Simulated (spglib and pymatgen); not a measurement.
Data:

```
CELL_PARAMETERS angstrom
      4.58163     0.00000     0.00000
      0.00000     5.59265     0.00000
     -0.15178     0.00000     5.02226
ATOMIC_POSITIONS crystal
  Nb 0.00000 0.18013 0.25000
  Nb 0.00000 0.81987 0.75000
  Fe 0.50000 0.64430 0.25000
  Fe 0.50000 0.35570 0.75000
  O  0.72367 0.61297 0.92502
  O  0.27633 0.38703 0.07498
  O  0.27633 0.61297 0.57498
  O  0.72367 0.38703 0.42502
  O  0.76880 0.11693 0.91584
  O  0.23120 0.88307 0.08416
  O  0.23120 0.11693 0.58416
  O  0.76880 0.88307 0.41584
```

Reduce this cell to its standard setting and name the space group.

Monoclinic, point group 2/m, Pearson symbol mP12; the primitive cell holds 12 atoms. Sites, in one of the equivalent choices of origin:

Space group P2/c (No. 13); a = 4.5816 Å, b = 5.5927 Å, c = 5.0245 Å, α = γ = 90.00°, β = 91.73°

| atom | site | symmetry | x | y | z |
|---|---|---|---|---|---|
| Nb | 2e | 2 | 0.0000 | 0.1801 | 0.2500 |
| Fe | 2f | 2 | 0.5000 | 0.6443 | 0.2500 |
| O | 4g | 1 | 0.2763 | 0.3870 | 0.0750 |
| O | 4g | 1 | 0.2312 | 0.1169 | 0.5842 |

The structure is the DFT-relaxed one (GGA, GGA+U or r2SCAN) of Materials Project entry mp-22194. Analysis: spglib and pymatgen, 0.01 Å.
